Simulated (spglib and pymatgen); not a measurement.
**Nd₂Sb structure problem**

Space group I4/mmm (No. 139); a = b = 4.565 Å, c = 17.852 Å, α = β = γ = 90.00°

| atom | site | symmetry | x | y | z |
|---|---|---|---|---|---|
| Nd | 4e | 4mm | 0.0000 | 0.0000 | 0.1799 |
| Nd | 4c | mmm. | 0.0000 | 0.5000 | 0.0000 |
| Sb | 4e | 4mm | 0.0000 | 0.0000 | 0.3619 |

**Question.** Compute the powder pattern for Cu Kα radiation (λ = 1.54184 Å).

**Answer.** Simulated powder pattern, Cu Kα, λ = 1.54184 Å (kinematic, ideal powder, no thermal factors, no anomalous dispersion; the 30 strongest lines at most, above 1 %, up to 2θ = 90°):

| 2θ (°) | d (Å) | I/Imax (%) | hkl |
|---|---|---|---|
| 9.91 | 8.926 | 4.9 | (002) |
| 24.58 | 3.622 | 2.9 | (103) |
| 27.64 | 3.228 | 13 | (110) |
| 29.43 | 3.035 | 100 | (112) |
| 30.03 | 2.975 | 39 | (006) |
| 31.82 | 2.812 | 32 | (105) |
| 34.29 | 2.615 | 84 | (114) |
| 39.48 | 2.282 | 58 | (200) |
| 40.52 | 2.226 | 10 | (107) |
| 49.67 | 1.836 | 12 | (118) |
| 50.14 | 1.819 | 4.3 | (109) |
| 50.39 | 1.811 | 37 | (206) |
| 51.57 | 1.772 | 16 | (215) |
| 57.07 | 1.614 | 20 | (220) |
| 57.78 | 1.596 | 2.5 | (208) |
| 57.86 | 1.594 | 7.2 | (217) |
| 59.14 | 1.562 | 7.5 | (1 1 10) |
| 60.55 | 1.529 | 13 | (1 0 11) |
| 65.50 | 1.425 | 20 | (312) |
| 65.63 | 1.423 | 3.8 | (219) |
| 65.84 | 1.419 | 16 | (226) |
| 66.84 | 1.400 | 3.7 | (305) |
| 68.29 | 1.373 | 22 | (314) |
| 74.72 | 1.270 | 14 | (2 1 11) |
| 79.00 | 1.212 | 6.1 | (318) |
| 80.49 | 1.193 | 4.5 | (325) |
| 81.09 | 1.186 | 2.7 | (1 1 14) |
| 84.99 | 1.141 | 6.4 | (400) |
| 86.76 | 1.122 | 5.2 | (3 1 10) |
| 87.98 | 1.110 | 4.9 | (3 0 11) |

Structure: Materials Project mp-12049, relaxed with DFT. Worked out with spglib and pymatgen to 0.01 Å.
